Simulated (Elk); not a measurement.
Worked example: self-consistent single point of Sb (R-3m, 2 atoms in the cell) in Elk.

Method of the run: PBEsol, all-electron FP-LAPW, Elk's shipped species files, default APW+lo basis run with Elk.

```
Sb
1.0
    3.97713    -2.16578     0.00000
    3.97713     2.16578     0.00000
    2.79774     0.00000     3.56101
Sb
2
Direct
  0.23791   0.23791   0.23791
  0.76650   0.76650   0.76650
```

Reference input (self-consistent single point, DFT, PBEsol, all-electron FP-LAPW, Elk's shipped species files, default APW+lo basis): xctype = 22; rgkmax = 7; stype = 3; swidth = 0.00367493 Ha; ngridk = 3 3 3. This run's input differs from it in these lines:

```diff
@@ -8,2 +8,5 @@
   7.0
+
+gmaxvr
+  3.8
```

Output, abridged:

```
│ Self-consistent loop started │
│ Loop number : 1 │
 total energy                :     -12967.3795808
│ Loop number : 2 │
 total energy                :     -12967.3796069
RMS change in Kohn-Sham potential (target) :   0.7907699928E-01 (  0.1000000000E-05)
Absolute change in total energy (target)   :   0.2608800787E-04 (  0.1000000000E-03)
│ Loop number : 3 │
 total energy                :     -12967.2695686
RMS change in Kohn-Sham potential (target) :   0.7735104269E-01 (  0.1000000000E-05)
Absolute change in total energy (target)   :   0.1100317760     (  0.1000000000E-03)
│ Loop number : 4 │
   [... lines left out ...]
Absolute change in total energy (target)   :    29.01342391     (  0.1000000000E-03)
│ Loop number : 198 │
 total energy                :     -13095.9609135
RMS change in Kohn-Sham potential (target) :    5.927450586     (  0.1000000000E-05)
Absolute change in total energy (target)   :    109.8319787     (  0.1000000000E-03)
│ Loop number : 199 │
 total energy                :     -12641.2911619
RMS change in Kohn-Sham potential (target) :    2.936611402     (  0.1000000000E-05)
Absolute change in total energy (target)   :    427.2117570     (  0.1000000000E-03)
│ Loop number : 200 │
Reached self-consistent loops maximum

Energies :
 Fermi                       :      1.05784726187
 total energy                :     -12927.4469027

Density of states at Fermi energy :    2.023461004
 (states/Hartree/unit cell)

Estimated indirect band gap :   0.3069758387E-01
 from k-point      5 to k-point      5
Estimated direct band gap   :   0.3069758387E-01
 at k-point      5

Charges :
 core                        :    72.00000000
 valence                     :    30.00000000
 interstitial                :    4.029598621
 muffin-tins (core leakage)
  species :    1 (Sb)
   atom    1                 :    48.98520069     (  0.6139605734E-03)
   atom    2                 :    48.98520069     (  0.6139605734E-03)
 total in muffin-tins        :    97.97040138
 total calculated charge     :    101.9939676
 total charge                :    102.0000000
 error                       :   0.6032424078E-02

│ Self-consistent loop stopped │
```

The run ended unconverged after 200 iterations. 

The starting cell has typed, rounded lattice constants, without a prior relaxation at this level. Its lattice was rescaled by up to half a per cent. One atom was moved a little off its site on purpose. Spin-orbit coupling is off. Values depend on the basis (sphere radii, cutoffs, local orbitals), which need not be converged.

Cost on one core of a shared machine: roughly 30 s.
